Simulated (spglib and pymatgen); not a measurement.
# ErInRh: a form to analyse

Space group P-62m (No. 189); a = 7.424 Å, b = 7.424 Å, c = 3.899 Å, α = 90.00°, β = 90.00°, γ = 120.00°

```csv
atom,site,symmetry,x,y,z
Er,3g,m2m,0.4056,0.4056,0.5000
In,3f,m2m,0.0000,0.2576,0.0000
Rh,2c,-6..,0.3333,0.6667,0.0000
Rh,1b,-62m,0.0000,0.0000,0.5000
```

**Question.** Which lines does a powder of this crystal give with Cu Kα radiation (λ = 1.54184 Å)?

**Answer.** Simulated powder pattern, Cu Kα, λ = 1.54184 Å (kinematic, ideal powder, no thermal factors, no anomalous dispersion; the 30 strongest lines at most, above 1 %, up to 2θ = 90°):

| 2θ (°) | I/Imax (%) | hkl |
|---|---|---|
| 23.97 | 2.8 | (1 1 -2 0) |
| 27.75 | 6.5 | (2 0 -2 0) |
| 33.33 | 100 | (1 1 -2 1) |
| 36.22 | 81 | (2 0 -2 1) |
| 36.99 | 44 | (2 1 -3 0) |
| 42.17 | 34 | (3 0 -3 0) |
| 43.90 | 18 | (2 1 -3 1) |
| 46.58 | 23 | (0002) |
| 49.09 | 2.8 | (2 2 -4 0) |
| 51.23 | 13 | (3 1 -4 0) |
| 54.78 | 3.7 | (2 2 -4 1) |
| 56.77 | 17 | (3 1 -4 1) |
| 60.92 | 20 | (2 1 -3 2) |
| 63.02 | 2.7 | (3 2 -5 0) |
| 64.63 | 18 | (3 0 -3 2) |
| 66.66 | 3.1 | (4 1 -5 0) |
| 67.95 | 28 | (3 2 -5 1) |
| 71.46 | 4.4 | (4 1 -5 1) |
| 71.73 | 9.6 | (3 1 -4 2) |
| 73.67 | 4.2 | (5 0 -5 0) |
| 77.08 | 2.6 | (3 3 -6 0) |
| 77.87 | 8.6 | (1 1 -2 3) |
| 78.29 | 9.4 | (5 0 -5 1) |
| 78.77 | 5.6 | (4 2 -6 0) |
| 79.55 | 8.0 | (2 0 -2 3) |
| 81.90 | 2.6 | (3 2 -5 2) |
| 83.30 | 3.9 | (4 2 -6 1) |
| 84.54 | 2.6 | (2 1 -3 3) |
| 85.21 | 3.2 | (4 1 -5 2) |
| 88.26 | 4.8 | (5 1 -6 1) |

Structure: Materials Project mp-3141, relaxed with DFT. Worked out with spglib and pymatgen to 0.01 Å.
